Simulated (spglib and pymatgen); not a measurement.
**K2Si3SnO9 structure problem**

Space group R3, hexagonal axes (No. 146); a = b = 10.328 Å, c = 15.010 Å, α = β = 90.00°, γ = 120.00°

```csv
atom,site,symmetry,x,y,z
K,9b,1,0.0073,0.2312,0.0029
K,3a,3.,0.0000,0.0000,0.5016
Si,9b,1,0.2255,0.3473,0.3295
Si,9b,1,0.3239,0.2650,0.1636
Sn,3a,3.,0.0000,0.0000,0.2544
Sn,3a,3.,0.0000,0.0000,0.7735
O,9b,1,0.4879,0.2897,0.1895
O,9b,1,0.5318,0.1499,0.0253
O,9b,1,0.1901,0.0932,0.1749
O,9b,1,0.0726,0.1865,0.3375
O,9b,1,0.2915,0.3789,0.2259
O,9b,1,0.3190,0.3090,0.0579
```

Question: List the strongest reflections for Cu Kα radiation (λ = 1.54184 Å).

Answer: Simulated powder pattern, Cu Kα, λ = 1.54184 Å (kinematic, ideal powder, no thermal factors, no anomalous dispersion; the 30 strongest lines at most, above 1 %, up to 2θ = 90°):

| 2θ (°) | d (Å) | I/Imax (%) | hkl |
|---|---|---|---|
| 15.41 | 5.749 | 100 | (0 1 -1 2) |
| 17.17 | 5.164 | 49 | (1 1 -2 0) |
| 24.78 | 3.593 | 25 | (2 -1 -1 3)+(1 1 -2 3) |
| 25.75 | 3.460 | 21 | (1 0 -1 4) |
| 27.04 | 3.298 | 11 | (2 1 -3 1)+(3 -1 -2 1) |
| 28.97 | 3.082 | 73 | (3 -2 -1 2)+(1 2 -3 2) |
| 29.97 | 2.982 | 30 | (3 0 -3 0) |
| 31.11 | 2.875 | 37 | (0 2 -2 4) |
| 34.74 | 2.582 | 11 | (2 2 -4 0) |
| 35.03 | 2.561 | 5.6 | (0 3 -3 3)+(3 0 -3 3) |
| 35.75 | 2.512 | 22 | (2 1 -3 4)+(3 -1 -2 4) |
| 38.21 | 2.355 | 9.1 | (3 1 -4 2)+(4 -1 -3 2) |
| 40.05 | 2.251 | 14 | (2 -1 -1 6)+(1 1 -2 6) |
| 43.74 | 2.069 | 27 | (4 -3 -1 4)+(1 3 -4 4) |
| 45.84 | 1.979 | 8.1 | (2 3 -5 2)+(5 -3 -2 2) |
| 46.53 | 1.952 | 13 | (1 4 -5 0)+(4 1 -5 0) |
| 47.32 | 1.921 | 8.8 | (4 0 -4 4) |
| 47.44 | 1.916 | 8.2 | (0 3 -3 6)+(3 0 -3 6) |
| 50.39 | 1.811 | 6.9 | (3 -1 -2 7)+(2 1 -3 7) |
| 50.71 | 1.800 | 7.8 | (3 2 -5 4)+(5 -2 -3 4) |
| 50.82 | 1.797 | 9.5 | (4 -2 -2 6)+(2 2 -4 6) |
| 52.92 | 1.730 | 7.8 | (2 0 -2 8) |
| 53.21 | 1.721 | 6.5 | (3 3 -6 0) |
| 55.74 | 1.649 | 8.9 | (6 -2 -4 2)+(4 2 -6 2) |
| 57.03 | 1.615 | 9.9 | (0 5 -5 4) |
| 58.78 | 1.571 | 6.4 | (6 -5 -1 2)+(1 5 -6 2) |
| 60.13 | 1.539 | 5.6 | (5 -4 -1 6)+(5 -1 -4 6) |
| 62.02 | 1.496 | 7.8 | (4 -1 -3 8)+(3 1 -4 8) |
| 65.13 | 1.432 | 8.4 | (5 2 -7 0)+(2 5 -7 0) |
| 70.12 | 1.342 | 6.2 | (6 1 -7 2)+(7 -1 -6 2) |

Coordinates from mp-556797 of the Materials Project (computed, not measured). (spglib and pymatgen; tolerance 0.01 Å.)
